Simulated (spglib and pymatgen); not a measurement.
Input:

```
TmH3(CO2)3
1.0
    5.18435     2.99319     1.31287
   -5.18435     2.99319     1.31287
    0.00000    -5.98637     1.31287
Tm H C O
1 3 3 6
Direct
  0.99975   0.99975   0.99975
  0.84195   0.35843   0.35843
  0.35843   0.84195   0.35843
  0.35843   0.35843   0.84195
  0.14578   0.60712   0.60712
  0.60712   0.14578   0.60712
  0.60712   0.60712   0.14578
  0.28122   0.88862   0.88862
  0.88862   0.28122   0.88862
  0.88861   0.88861   0.28122
  0.33859   0.58870   0.58870
  0.58870   0.33859   0.58870
  0.58870   0.58870   0.33859
```

Question: What is the symmetry of this crystal? Give space group, standard cell and sites.

Answer: Trigonal, point group 3m, Pearson symbol hR13; the primitive cell holds 13 atoms. Sites, in one of the equivalent choices of origin:

Space group R3m, hexagonal axes (No. 160); a = b = 10.369 Å, c = 3.939 Å, α = β = 90.00°, γ = 120.00°

```json
[
 {"atom": "Tm", "site": "3a", "symmetry": "3m", "x": "0.0000", "y": "0.0000", "z": "0.9998"},
 {"atom": "H", "site": "9b", "symmetry": ".m", "x": "0.1722", "y": "0.3443", "z": "0.1863"},
 {"atom": "C", "site": "9b", "symmetry": ".m", "x": "0.0258", "y": "0.5129", "z": "0.1200"},
 {"atom": "O", "site": "9b", "symmetry": ".m", "x": "0.2617", "y": "0.1309", "z": "0.0195"},
 {"atom": "O", "site": "9b", "symmetry": ".m", "x": "0.0834", "y": "0.1667", "z": "0.5053"}
]
```

Coordinates from mp-642999 of the Materials Project (computed, not measured). Worked out with spglib and pymatgen to 0.01 Å.
